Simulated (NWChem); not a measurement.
Species: C2H4BF2N; SMILES of its parts CC#N.FBF

```xyz
10

B      0.0006     1.3405     0.4166
H     -0.0005     1.3531     1.6378
F      1.1491     1.7385    -0.1939
F     -1.1398     1.7567    -0.1963
C      0.0016    -2.9614    -0.1119
C     -0.0062    -1.5202     0.0159
N     -0.0101    -0.3753     0.1149
H     -0.8925    -3.2908    -0.6602
H      0.0057    -3.4245     0.8853
H      0.8989    -3.2792    -0.6619
```
Atoms are numbered in this order, from 1.

Computed with NWChem. Coordinates come from a PBE0/def2-SVP optimisation. Level B3LYP/def2-SVP: energy and gradient; each run changes one setting, and changes count from the defaults (medium grid, exact Coulomb integrals, symmetry on).

```tsv
setting	size of the energy change (μHa)	largest change of a gradient component (μHa/bohr)
defaults	< 10	< 30
coarse grid	< 10	200
extra-fine grid	< 10	< 30
Becke weights	20	100
symmetry off	< 10	other frame
```
